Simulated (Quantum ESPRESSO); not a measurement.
```
CELL_PARAMETERS angstrom
      0.00000     5.96978     5.96978
      5.96978     0.00000     5.96978
      5.96978     5.96978     0.00000
ATOMIC_POSITIONS crystal
  K  0.50000 0.50000 0.50000
  Cs 0.75000 0.75000 0.75000
  Cs 0.25000 0.25000 0.25000
  Y  0.00000 0.00000 0.00000
  Br 0.76551 0.23449 0.23449
  Br 0.23449 0.76551 0.76551
  Br 0.23449 0.76551 0.23449
  Br 0.76551 0.23449 0.76551
  Br 0.23449 0.23449 0.76551
  Br 0.76551 0.76551 0.23449
```
Geometry: a computed entry of the Materials Project; it was not checked against measured cells. It is Cs2KYBr6 in Fm-3m; whether this form has been observed was not checked. Stability against distortions was not tested. The run has no spin polarisation.

A lattice sum over point charges, one formal value an element (Cs +1, K +1, Y +3, Br -1), with no Sternheimer factor, costs far less than a self-consistent run. Taken along the main axis of each site's self-consistent tensor, it gives:

```csv
site,"V along that axis, point charges (a.u.)"
"Br (atoms 5, 6, 7, 8, 9, 10)",0.035
```

Question: How do the values of PBE PAW (JTH datasets; density from pw.x of a modified build of Quantum ESPRESSO, gradients reconstructed from it by a script) compare?

Answer: 
```json
[
 {"site": "Br", "Vzz, PAW (a.u.)": "0.844", "PAW over point charges": "24"}
]
```
  Cores are frozen. Against all-electron runs on small test molecules, this scheme's |Vzz| missed by −5 % on Br.
